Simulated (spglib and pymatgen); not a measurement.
Space group Cmcm (No. 63); a = 4.4343 Å, b = 16.3824 Å, c = 11.5532 Å, α = β = γ = 90.00°

```json
[
 {"atom": "Cs", "site": "4c", "symmetry": "m2m", "x": "0.0000", "y": "0.7449", "z": "0.2500"},
 {"atom": "Pr", "site": "4a", "symmetry": "2/m..", "x": "0.0000", "y": "0.0000", "z": "0.0000"},
 {"atom": "Cd", "site": "4c", "symmetry": "m2m", "x": "0.0000", "y": "0.4634", "z": "0.2500"},
 {"atom": "Se", "site": "8f", "symmetry": "m..", "x": "0.0000", "y": "0.3805", "z": "0.0542"},
 {"atom": "Se", "site": "4c", "symmetry": "m2m", "x": "0.0000", "y": "0.0619", "z": "0.2500"}
]
```

### Question
Do the factor-group analysis of the Γ-point phonons.

### Answer
Point group mmm, 12 atoms in the primitive cell, 36 modes. Γ = 5Ag + 4B1g + B2g + 5B3g + 2Au + 7B1u + 7B2u + 5B3u. Acoustic: B1u + B2u + B3u. IR active: 6B1u + 6B2u + 4B3u. Raman active: 5Ag + 4B1g + B2g + 5B3g. Silent: 2Au. (Labels as in phonopy's character tables, standard setting.)

Structure: Materials Project mp-11118, relaxed with DFT. (spglib and pymatgen; tolerance 0.01 Å.)
